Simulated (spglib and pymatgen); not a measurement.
Nd(SiRh)2: one structure

A powder of Nd(SiRh)₂ is tetragonal.

Simulated powder pattern, Cu Kα1, λ = 1.54056 Å (kinematic, ideal powder, no thermal factors, no anomalous dispersion; the 18 strongest lines at most, above 1 %, up to 2θ = 90°):

```tsv
2θ (°)	I/Imax (%)
17.50	6.3
23.42	24
34.41	30
35.43	18
35.70	100
44.21	36
47.69	5.2
50.22	9.8
50.63	6.3
57.20	13
57.89	17
63.79	18
64.31	12
69.11	7.5
74.97	3.7
75.02	3.0
75.62	7.5
75.79	21
```

Q: Assign Miller indices and find the cell.

A: Centring I, a = b = 4.093 Å, c = 10.126 Å, α = β = γ = 90.00°. Lines: 17.50° (002), 23.42° (101), 34.41° (103), 35.43° (004), 35.70° (112), 44.21° (200), 47.69° (114), 50.22° (105), 50.63° (211), 57.20° (213), 57.89° (204), 63.79° (116), 64.31° (220), 69.11° (215), 74.97° (008), 75.02° (303), 75.62° (224), 75.79° (312). The structure behind the pattern has space group I4/mmm (No. 139); the lines alone need not fix it.

Coordinates from mp-3651 of the Materials Project (computed, not measured). By spglib and pymatgen, symprec 0.01 Å.
